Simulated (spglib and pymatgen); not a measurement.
Space group P6₃/m (No. 176); a = b = 8.054 Å, c = 4.510 Å, α = β = 90.00°, γ = 120.00°

```tsv
atom	site	symmetry	x	y	z
La	2c	-6..	0.3333	0.6667	0.2500
Br	6h	m..	0.3865	0.2998	0.2500
```

In the conventional cell, repeated periodically, the La atom at (0.3333, 0.6667, 0.2500) of the first cell is removed; no atom relaxes.

**Question.** What space group results, and how do the sites split?

**Answer.** Hexagonal, point group -6 (order 6, from 12), Pearson symbol hP7. (No energy is implied.) Sites in one of the equivalent settings:

Space group P-6 (No. 174); a = b = 8.0540 Å, c = 4.5103 Å, α = β = 90.00°, γ = 120.00°

| atom | site | symmetry | x | y | z |
|---|---|---|---|---|---|
| La | 1f | -6.. | 0.6667 | 0.3333 | 0.5000 |
| Br | 3k | m.. | 0.0867 | 0.3865 | 0.5000 |
| Br | 3j | m.. | 0.3865 | 0.2998 | 0.0000 |

Structure: Materials Project mp-23263, relaxed with DFT. Analysis: spglib and pymatgen, 0.01 Å.
